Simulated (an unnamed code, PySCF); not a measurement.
Pb(Br)2 anion (Br2Pb), SMILES [Br][Pb][Br] (connectivity only; charge and spin as stated), charge -1, multiplicity 2. Atoms are numbered in the order given.

```xyz
3

Pb     0.0000     0.0000     0.8331
Br     0.0000     2.1955    -0.9000
Br     0.0000    -2.1955    -0.9000
```
Charge -1, spin multiplicity 2.

Geometry optimised at PBE0-D3(BJ)/def2-SVPD. The multiplicity is an assumed one; other spin states were not compared. The isomer is the one that the SMILES or the coordinates give; other isomers of the formula were not compared. The def2 effective core potentials stand for the cores of Pb; spin–orbit coupling is left out.

Two levels are set side by side: PBE-D3(BJ)/def2-SVPD (unnamed code) and PBE0-D3(BJ)/def2-SVPD (unnamed code). Each level has its own optimised geometry; the coordinates shown are those of the second. Frequencies come from the Hessian of PySCF at each geometry. Differences are taken from unrounded values.

```
quantity                            PBE0-D3(BJ)
----------------------------------  -----------
mean bond length (Å)                      2.797
bond Pb1–Br2 (Å)                          2.797
bond Pb1–Br3 (Å)                          2.797
highest harmonic wavenumber (cm⁻¹)          163
mean harmonic wavenumber (cm⁻¹)             120
zero-point energy (kcal/mol)               0.51
```

What does PBE-D3(BJ) give, and how far is it from PBE0-D3(BJ)? (An estimate is asked for; the answer gives what the named calculation found.)


```csv
quantity,PBE-D3(BJ),PBE-D3(BJ) minus PBE0-D3(BJ)
mean bond length (Å),2.821,0.024
bond Pb1–Br2 (Å),2.821,0.024
bond Pb1–Br3 (Å),2.821,0.024
highest harmonic wavenumber (cm⁻¹),157,-6
mean harmonic wavenumber (cm⁻¹),115,-4
zero-point energy (kcal/mol),0.50,-0.02
```

GGA bonds tend to be longer and softer than those of functionals with exact exchange. Differences between two approximate levels are no errors against the true value.
